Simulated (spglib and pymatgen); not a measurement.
```
LaIn5Rh
1.0
    4.71134     0.00000     0.00000
    0.00000     4.71134     0.00000
    0.00000     0.00000     7.64191
La In Rh
1 5 1
Direct
  0.00000   0.00000   0.00000
  0.50000   0.50000   0.00000
  0.50000   0.00000   0.69223
  0.50000   0.00000   0.30777
  0.00000   0.50000   0.69223
  0.00000   0.50000   0.30777
  0.00000   0.00000   0.50000
```

### Question
Compute the reciprocal basis b1, b2, b3 (a_i·b_j = 2π δ_ij).

### Answer
rows in 1/Å:
```
1.3336  0.0000  0.0000
0.0000  1.3336  0.0000
0.0000  0.0000  0.8222
```

Zone volume 1.462 Å⁻³.

### Question
How many irreducible k-points remain of a Γ-centred 8×8×6 mesh, with time reversal?

### Answer
60 of 384.

Structure: Materials Project mp-21479, relaxed with DFT. By spglib and pymatgen, symprec 0.01 Å.
